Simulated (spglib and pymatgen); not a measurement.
A powder of Co₃O₄ is cubic.

Simulated powder pattern, Co Kα, λ = 1.79026 Å (kinematic, ideal powder, no thermal factors, no anomalous dispersion; the 18 strongest lines at most, above 1 %, up to 2θ = 90°):

```json
[
 {"2θ (°)": "22.22", "I/Imax (%)": "13"},
 {"2θ (°)": "36.68", "I/Imax (%)": "31"},
 {"2θ (°)": "43.31", "I/Imax (%)": "100"},
 {"2θ (°)": "45.34", "I/Imax (%)": "10"},
 {"2θ (°)": "52.85", "I/Imax (%)": "19"},
 {"2θ (°)": "66.05", "I/Imax (%)": "9.5"},
 {"2θ (°)": "70.63", "I/Imax (%)": "36"},
 {"2θ (°)": "78.00", "I/Imax (%)": "43"},
 {"2θ (°)": "82.32", "I/Imax (%)": "1.6"},
 {"2θ (°)": "89.44", "I/Imax (%)": "3.8"}
]
```

Problem. Assign Miller indices and find the cell.

Solution. With 1/d² = (h² + k² + l²)/a², the values of sin²θ stand in the ratios 3 : 8 : 11 : 12 : 16 : 24 : 27 : 32 : 35 : 40. Centring F, a = b = c = 8.046 Å, α = β = γ = 90.00°. Lines: 22.22° (111), 36.68° (220), 43.31° (311), 45.34° (222), 52.85° (400), 66.05° (422), 70.63° (511)+(333), 78.00° (440), 82.32° (531), 89.44° (620). The structure behind the pattern has space group Fd-3m, origin choice 1 (No. 227); the lines alone need not fix it.

Structure: Materials Project mp-18748, relaxed with DFT. Analysis: spglib and pymatgen, 0.01 Å.
